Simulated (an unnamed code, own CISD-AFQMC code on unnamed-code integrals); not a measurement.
H2OSi, SMILES `O=[SiH2]` (lower singlet) (charge 0, multiplicity 1). This singlet lies 2.76 eV below the relaxed triplet at the level composite: frozen-core CCSD(T) with HF/cc-pVQZ and the correlation energy extrapolated as X^-3 from cc-pVTZ and cc-pVQZ, plus phaseless AFQMC minus CCSD(T) in cc-pVTZ // B3LYP-D3(BJ)/def2-TZVP (unnamed code).

Cartesian coordinates (Å):
```xyz
4

O      1.4533    -0.5473     0.0601
Si     0.0324    -0.0122     0.0013
H     -1.1746    -0.8687    -0.0481
H     -0.3111     1.4281    -0.0134
```
Charge 0, spin multiplicity 1.

Frozen-core correlation energies in cc-pVDZ at a geometry from B3LYP-D3(BJ)/def2-TZVP, on an HF energy of -364.92594 Ha (<S^2> = 0.00). Wave-function levels are from the unnamed code, the walk from an own CISD-AFQMC code on the unnamed code integrals (time step 0.005/Ha, trial state from CCSD amplitudes, largest double 0.09).

```csv
level,correlation energy (mHa)
MP2,-290.6
CCSD,-304.7
CCSD(T),-314.5
CCSDTQ,-316.3
```

Q: What correlation energy does phaseless AFQMC give, and where does it lie among these levels?

A: -316.7 ± 0.4 mHa (one standard error). AFQMC minus each level: MP2 -26.1 mHa, CCSD -12.0 mHa, CCSD(T) -2.2 mHa, CCSDTQ -0.4 mHa.
